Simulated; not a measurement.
System: AlCl2, charge 1, singlet. AlCl2+ (SMILES [Cl][Al+][Cl]).
B3LYP-D3(BJ)/def2-TZVP minimum from the program:
```
Al
Cl 1 2.0033
Cl 1 2.0033 2 180.00
```
Charge +1, spin multiplicity 1.

Hartree-Fock and CCSD correlation energies in hartree. Radicals and triplets start from unrestricted determinants; spin-orbit coupling is neglected. Cores are frozen in correlated methods. No relativity. The spin of AlCl2+ ([Cl][Al+][Cl], singlet) was assumed, and the state is the lowest solution found for it.

```json
[
 {"basis": "cc-pV(T+d)Z", "X": "3", "E(HF)": "-1160.81640", "E(corr, CCSD)": "-0.45218"},
 {"basis": "cc-pV(Q+d)Z", "X": "4", "E(HF)": "-1160.82537", "E(corr, CCSD)": "-0.49153"},
 {"basis": "cc-pV(5+d)Z", "X": "5", "E(HF)": "-1160.82717", "E(corr, CCSD)": "withheld"}
]
```

### Question
Fit E(corr) = E∞ + A/X³ to X = 3 and 4, predict X = 5, and compare with the run.

### Answer
A = (-0.45218 - (-0.49153))/(1/27 - 1/64) = 1.8378; E∞ = -0.49153 - A/64 = -0.52024; at X = 5, E∞ + A/125 = -0.50554. The run gave -0.50460, 0.94 mEh above the prediction. The same form on X = 4 and 5 gives E∞ = -0.51831, 1.93 mEh above the first estimate.
